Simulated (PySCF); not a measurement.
Ligand exchange on a metal centre used in film growth or etching (Ti Br-H). All species are isolated molecules in the gas phase.

The HOMO from two functionals at the same geometries (TPSS-D3(BJ)/def2-SVP), both in PySCF: PBE-D3(BJ)/def2-TZVP and TPSSh-D3(BJ)/def2-TZVP. 

```json
[
 {"species": "0 of 4 Br replaced by H ([Ti(Br)4])", "PBE-D3(BJ)/def2-TZVP (eV)": "-7.54"},
 {"species": "1 of 4 Br replaced by H ([Ti(Br)3(H)])", "PBE-D3(BJ)/def2-TZVP (eV)": "-7.63"},
 {"species": "2 of 4 Br replaced by H ([Ti(Br)2(H)2])", "PBE-D3(BJ)/def2-TZVP (eV)": "-7.62"},
 {"species": "3 of 4 Br replaced by H", "PBE-D3(BJ)/def2-TZVP (eV)": "-7.50"},
 {"species": "4 of 4 Br replaced by H", "PBE-D3(BJ)/def2-TZVP (eV)": "-7.43"}
]
```

Question: What does TPSSh-D3(BJ)/def2-TZVP give for each?

Answer: 
- 0 of 4 Br replaced by H ([Ti(Br)4]): -8.14
- 1 of 4 Br replaced by H ([Ti(Br)3(H)]): -8.22
- 2 of 4 Br replaced by H ([Ti(Br)2(H)2]): -8.48
- 3 of 4 Br replaced by H: -8.36
- 4 of 4 Br replaced by H: -8.24
Over these rows, drawn at random from the members with no instability flagged (it was tested for open shells, ions and some series alone), PBE minus TPSSh-D3(BJ): mean +0.74 eV, from +0.59 eV to +0.86 eV.
